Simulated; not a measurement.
Worked example: self-consistent single point of GeTe (R3m, 2 atoms in the cell) in the unnamed code.

Level of theory: PBE, PAW files (plane waves; the unnamed code).

The change in words: lattice scaled by 0.98; kpoints.mp_grid.grid: 7 7 7 → 9 9 9. Reference geometry:
```xyz
2
Lattice="2.1008 1.2129 3.6901 -2.1008 1.2129 3.6901 0.0000 -2.4258 3.6901" Properties=species:S:1:pos:R:3 pbc="T T T"
Ge     0.0000     0.0000    11.0342
Te     0.0000     0.0000     5.8537
```

Reference input (self-consistent single point, DFT, PBE, plane waves, PAW files): basis.ecutwfc = 30.9 Ry; kpoints.mp_grid.grid = 7 7 7; hamiltonian.xc = pbe; hamiltonian.pseudopotentials = {kind: paw} (the program's default PAW files); scf.occupations.method = fixed. This run's input differs from it in these lines:

Input for the unnamed code:
```diff
@@ -2,8 +2,8 @@
   lattice:
-    - [2.10077800, 1.21288500, 3.69006400]
-    - [-2.10077800, 1.21288500, 3.69006400]
-    - [0.00000000, -2.42577100, 3.69006400]
+    - [2.05876200, 1.18862700, 3.61626300]
+    - [-2.05876200, 1.18862700, 3.61626300]
+    - [0.00000000, -2.37725600, 3.61626300]
   atoms:
-    - { symbol: Ge, position_ang: [0.00000000, -0.00000100, 11.03418067] }
-    - { symbol: Te, position_ang: [-0.00000000, -0.00000053, 5.85366292] }
+    - { symbol: Ge, position_ang: [0.00000000, -0.00000199, 10.81349789] }
+    - { symbol: Te, position_ang: [-0.00000000, -0.00000106, 5.73659010] }
 basis:
@@ -11,3 +11,3 @@
 kpoints:
-  mp_grid: { grid: [7, 7, 7] }
+  mp_grid: { grid: [9, 9, 9] }
 hamiltonian:
```

Output (repeated stretches shortened):

```
SCF iter   1: F=—  HF=-11275.190709 eV  |F-HF|=—  |Δ(HF+E_count)|=         —  Δρ=1.55e-2  dr2=9.53e-2  ethr=3.10e-3  ⟨swp⟩=4.9  Hψ=6963  notcnv=0  defer=157
all-band conjugate gradients solve this SCF's bands
preconditioner: auto → none
SCF iter   2: F=—  HF=-11275.191902 eV  |F-HF|=—  |Δ(HF+E_count)|=   1.19e-3  Δρ=7.50e-3  dr2=2.12e-2  ethr=3.18e-4  ⟨swp⟩=2.1  Hψ=2481  notcnv=0  defer=166
SCF iter   3: F=—  HF=-11275.197127 eV  |F-HF|=—  |Δ(HF+E_count)|=   5.23e-3  Δρ=2.65e-3  dr2=6.40e-3  ethr=7.07e-5  ⟨swp⟩=2.6  Hψ=2493  notcnv=0  defer=164
SCF iter   4: F=—  HF=-11275.195180 eV  |F-HF|=—  |Δ(HF+E_count)|=   1.95e-3  Δρ=4.32e-4  dr2=6.00e-5  ethr=2.13e-5  ⟨swp⟩=3.0  Hψ=2789  notcnv=0  defer=168
SCF iter   5: F=—  HF=-11275.195189 eV  |F-HF|=—  |Δ(HF+E_count)|=   9.49e-6  Δρ=1.38e-4  dr2=3.96e-6  ethr=2.00e-7  ⟨swp⟩=2.7  Hψ=2625  notcnv=0  defer=166
SCF iter   6: F=—  HF=-11275.195191 eV  |F-HF|=—  |Δ(HF+E_count)|=   1.42e-6  Δρ=1.80e-5  dr2=1.39e-7  ethr=1.32e-8  ⟨swp⟩=2.0  Hψ=2890  notcnv=0  defer=166
SCF iter   7: F=-11275.195190 eV  HF=-11275.195190 eV  |F-HF|=5.21e-9  |Δ(HF+E_count)|=   9.18e-8  Δρ=4.32e-6  dr2=7.97e-9  ethr=3.33e-10  ⟨swp⟩=9.2  Hψ=9742  notcnv=0
SCF 1 converged in 7 iterations: F = -11275.195190 eV  dr2 = 7.97e-9
Free energy (F): -11275.195190 eV
Internal energy: -11275.195190 eV  (E = F + TS)
E sigma→0 (E₀):  -11275.195190 eV
Fermi energy:    9.558587 eV
--- Forces (eV/Å), atoms counted from 1 ---
  atom   1  Ge     0.00000000    -0.00000002     0.19424612
  atom   2  Te     0.00000000     0.00000002    -0.19424982
--- Stress (GPa, compression-positive) ---
        3.675113       0.000000      -0.000000
        0.000000       3.675113       0.000000
        0.000000       0.000000       2.354048
  P = ⅓ Tr σ = 3.2348 GPa (32.348 kbar)
  The stress holds the Pulay correction. Without it, at fixed plane waves, as pw.x and ABINIT print it: P = 3.2081 GPa
```

The run converged in 7 iterations. Against the reference run the free energy rises by 19.1 meV/atom, the pressure goes from 0.04 to 3.23 GPa, the largest force goes from 0.050 to 0.194 eV/Å and the gap on the mesh goes from 0.721 to 0.559 eV.

The starting cell comes from a database of computed structures (which also holds hypothetical and non-ambient phases and stackings), without a prior relaxation at this level. Its lattice was rescaled by up to half a per cent. One atom was moved a little off its site on purpose. For this run, on top of that: lattice scaled by 0.98. Spin-orbit coupling is off. With a pressure of about 3 GPa the cell is away from its equilibrium volume at this level. The unnamed code's pressure includes its estimate of the finite-basis (Pulay) stress. Another mesh or the band path of this cell gives a smaller gap, so this value is not converged in the mesh.
